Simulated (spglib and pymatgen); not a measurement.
## TbP: a form to analyse

Space group Fm-3m (No. 225); a = b = c = 5.6965 Å, α = β = γ = 90.00°

| atom | site | symmetry | x | y | z |
|---|---|---|---|---|---|
| Tb | 4b | m-3m | 0.5000 | 0.5000 | 0.5000 |
| P | 4a | m-3m | 0.0000 | 0.0000 | 0.0000 |

Problem. Which lines does a powder of this crystal give with Co Kα radiation (λ = 1.79026 Å)?

Solution. Simulated powder pattern, Co Kα, λ = 1.79026 Å (kinematic, ideal powder, no thermal factors, no anomalous dispersion; the 30 strongest lines at most, above 1 %, up to 2θ = 90°):

```
2θ (°)  I/Imax (%)    hkl
------  ----------  -----
31.59           87  (111)
36.63          100  (200)
52.78           72  (220)
62.82           41  (311)
65.96           25  (222)
77.89           12  (400)
86.46           18  (331)
89.29           36  (420)
```

The structure is the DFT-relaxed one (GGA, GGA+U or r2SCAN) of Materials Project entry mp-645. By spglib and pymatgen, symprec 0.01 Å.
